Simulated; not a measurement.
Run on GaP (R3m, 2 atoms in the cell): relaxation of the atoms.

Computed with PBE (plane waves, PAW).

The change in words: one atom moved by 0.15 angstrom; relax: default → atoms; relax.f_tol: default → 0.2 eV/Å. Reference geometry:
```
GaP
1.0
    0.00000     2.73318     2.73318
    2.73318     0.00000     2.73318
    2.73318     2.73318     0.00000
Ga P
1 1
Direct
  0.00000   0.00000   0.00000
  0.25000   0.25000   0.25000
```

Reference input (self-consistent single point, DFT, PBE, plane waves, default PAW files): basis.ecutwfc = 420 eV; kpoints.mp_grid.grid = 8 8 8; hamiltonian.xc = pbe; hamiltonian.pseudopotentials = {kind: paw} (the program's default PAW files); scf.occupations.method = fermi_dirac; scf.occupations.width = 0.02 eV. This run's input differs from it in these lines:

```diff
@@ -6,3 +6,3 @@
   atoms:
-    - { symbol: Ga, position: [0.000000, 0.000000, 0.000000] }
+    - { symbol: Ga, position: [0.015843, 0.015843, 0.015843] }
     - { symbol: P, position: [0.250000, 0.250000, 0.250000] }
@@ -17,2 +17,4 @@
   occupations: { method: fermi_dirac, width: 0.02 }
+relax:
+  f_tol: 0.2
 output:
```

The program printed (abridged):

```
   [... SCF lines of the steps left out ...]
relax step   1: F+E_penalty+E_count = -4539.42070577 eV  Δ(F+E_penalty+E_count) = +0.000e0 eV  max|allowed force component| = 1.101e0 eV/Å  Δτ_max = 0.0000 Å  (6 SCF iters, dr2 threshold 1.00e-4 eV, accepted)
relax step   2: F+E_penalty+E_count = -4539.52933089 eV  Δ(F+E_penalty+E_count) = -1.086e-1 eV  max|allowed force component| = 4.218e-1 eV/Å  Δτ_max = 0.0420 Å  (5 SCF iters, dr2 threshold 7.57e-5 eV, accepted)
relax step   3: F+E_penalty+E_count = -4539.55260068 eV  Δ(F+E_penalty+E_count) = -2.327e-2 eV  max|allowed force component| = 2.684e-3 eV/Å  Δτ_max = 0.0328 Å  (5 SCF iters, accepted)
the relaxation is at rest under the 6 symmetry operations that the run kept from its start: a minimum is not shown …
Stability not checked: this state was not tested for a lower state beside it, because too few of the mixer's solves of this state at the end of the SCF gave a …
Free energy (F): -4539.552601 eV
Internal energy: -4539.552601 eV  (E = F + TS)
E sigma→0 (E₀):  -4539.552601 eV
Fermi energy:    7.789074 eV
--- Forces (eV/Å), atoms counted from 1 ---
  atom   1  Ga    -0.00261854    -0.00261854    -0.00261854
  atom   2  P      0.00274919     0.00274919     0.00274919
   [... lines left out ...]
--- Relaxed structure (3 steps of the walk, 3 accepted, 0 SCFs on fresh bases) ---
  F+E_penalty+E_count = -4539.55260068 eV   max|allowed force component| = 2.684e-3 eV/Å
  atoms:
    - { symbol: Ga, position: [0.007947776785146842, 0.007947776785146842, 0.007947776785146842] }
    - { symbol: P, position: [0.25789522321485314, 0.25789522321485314, 0.25789522321485314] }
```

The run converged.  The full log also holds: “iter 5 did not close the SCF: its close was put off for the readings that it lacked (scf_convergence_deferred on its scf_iter line)”.

Summary of the result:
- Free energy E − TS (on the zero of these files): -4539.5526 eV
- Top of the valence band (on the code's own zero): 6.98 eV
- Gap on the k-point mesh: 1.65 eV
- Pressure: 1.75 GPa
- Largest force (vector length): 0.005 eV/Å
- Relaxation steps: 3

The starting cell has typed, rounded lattice constants, without a prior relaxation at this level. Its lattice was rescaled by up to half a per cent. For this run, on top of that: one atom moved by 0.15 angstrom. The relaxation keeps the symmetry of its start, so its end need not be a minimum. The program's pressure includes its estimate of the finite-basis (Pulay) stress.

Keys are those of the program.
